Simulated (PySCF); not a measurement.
Gas-phase reaction: 2 CF₂ = CF₄ + C

Method: PySCF energies (xtb for GFN2) plus ideal-gas RRHO corrections (1 bar). 'Table' is the NASA 1993 thermochemical table (part measured, part estimated). After a fit of one offset per element over all species, the range-separated, M06-2X, PBE0/def2-QZVP and CCSD(T)/def2-TZVPP enthalpies, where run, lie to one side of the table for CF₂ (-21 kJ/mol): a fault of the table's entry, another state or a shared error of the levels is possible; this was not checked at source. † marks an energy on the PBE0/def2-TZVP geometry and frequencies; other levels use their own. MP2 freezes the core. Open shells (unrestricted): C (multiplicity 3, electronic degeneracy 9); the rest are closed-shell singlets. GFN2 has no spin-polarisation term. Spin-orbit splitting is ignored; it lowers the true energy and changes the entropy of C. MP2 isn't extrapolated to the basis-set limit; its ΔH°(298 K) is 116.1 kJ in def2-SVP and 147.9 kJ in def2-TZVPP. The harmonic model lacks anharmonicity and excited electronic states, which grow with temperature; levels with a mode under 35 cm⁻¹ are left out. The table's entry may be an old estimate for CF₂ (not checked at source).

ΔH° and ΔS° at 298 K: table 148 kJ, -62 J/K; BLYP/def2-TZVP† 221 kJ, -62 J/K; GFN2-xTB 263 kJ, -59 J/K; M06-2X/def2-TZVP† 162 kJ, -62 J/K; MP2/def2-TZVPP† 148 kJ, -62 J/K.

**Question.** With the heat capacities included, give log10 K at 500, 800, 1200, 1600, 1800 K for each.

**Answer.** 
```tsv
T (K)	table	BLYP/def2-TZVP†	GFN2-xTB	M06-2X/def2-TZVP†	MP2/def2-TZVPP†
500	-18.6	-26.2	-30.5	-20.1	-18.6
800	-12.7	-17.5	-20.1	-13.7	-12.7
1200	-9.4	-12.5	-14.2	-10.0	-9.4
1600	-7.7	-10.0	-11.1	-8.1	-7.6
1800	-7.1	-9.2	-10.1	-7.5	-7.0
```
Ten kJ in ΔG° is worth 1.04 decades in K at 500 K and 0.29 at 1800 K. Holding ΔH° and ΔS° at their 298 K values would give -7.5 (table), -9.6 (BLYP/def2-TZVP†), -10.7 (GFN2-xTB) at 1800 K.
